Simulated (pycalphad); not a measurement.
**Effect of Al content in Mg-Al-Li**

All values are pycalphad results on the COST 507 light-alloy database (1999) (1 atm), not direct measurements. The database dates from 1999; later assessments differ in places, in temperatures and in the compounds included. Phase fractions are per mole of atoms.

```json
[
 {"alloy": "Mg-4.862Al-3.126Li (wt.%)", "liquidus (K)": "878", "first solid": "hcp", "solidus (K)": "787", "phases at 560 K": "hcp 0.94, ALLI 0.06"},
 {"alloy": "Mg-9.665Al-3.111Li (wt.%)", "liquidus (K)": "854", "first solid": "hcp", "solidus (K)": "690", "phases at 560 K": "hcp 0.87, ALLI 0.13"},
 {"alloy": "Mg-14.42Al-3.096Li (wt.%)", "liquidus (K)": "829", "first solid": "hcp", "solidus (K)": "676", "phases at 560 K": "hcp 0.83, ALLI 0.17"},
 {"alloy": "Mg-19.15Al-3.082Li (wt.%)", "liquidus (K)": "801", "first solid": "hcp", "solidus (K)": "658", "phases at 560 K": "hcp 0.77, ALLI 0.18, ALMG_GAMMA 0.06"}
]
```

Database names, with the compositions (at.%) that they take in these runs: ALLI: Al 47-51 Li 48-50 Mg 0-4; ALMG_GAMMA: Mg 59 Al 41.
